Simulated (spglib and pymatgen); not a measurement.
Space group R3, hexagonal axes (No. 146); a = 13.1812 Å, b = 13.1812 Å, c = 13.3388 Å, α = 90.00°, β = 90.00°, γ = 120.00°

```
atom  site  symmetry       x       y       z
----  ----  --------  ------  ------  ------
Mg      9b         1  0.1712  0.4319  0.0822
Mg      9b         1  0.0922  0.5919  0.2452
Mg      9b         1  0.1480  0.2256  0.2458
Mg      9b         1  0.5203  0.1078  0.0751
Mg      9b         1  0.2416  0.0778  0.0828
Mg      9b         1  0.4315  0.2546  0.2474
Sn      3a        3.  0.0000  0.0000  0.8516
Sn      3a        3.  0.0000  0.0000  0.1211
Sn      3a        3.  0.0000  0.0000  0.6196
Sn      3a        3.  0.0000  0.0000  0.3534
Sn      9b         1  0.3283  0.3317  0.0795
Sn      9b         1  0.0002  0.3380  0.2467
```

Primitive lattice vectors (Å):
```
 6.5906   3.8051   4.4463
-6.5906   3.8051   4.4463
 0.0000  -7.6102   4.4463
```

Problem. Give the reciprocal lattice vectors (with 2π) and the volume of the Brillouin zone.

Solution. rows in 1/Å:
```
 0.4767   0.2752   0.4710
-0.4767   0.2752   0.4710
 0.0000  -0.5504   0.4710
```

Zone volume 0.3708 Å⁻³.

Problem. Reduce the Γ-centred 4×4×4 Monkhorst–Pack mesh by symmetry and time reversal: how many points are left?

Solution. 14 of 64.

Coordinates from mp-31503 of the Materials Project (computed, not measured). Worked out with spglib and pymatgen to 0.01 Å.
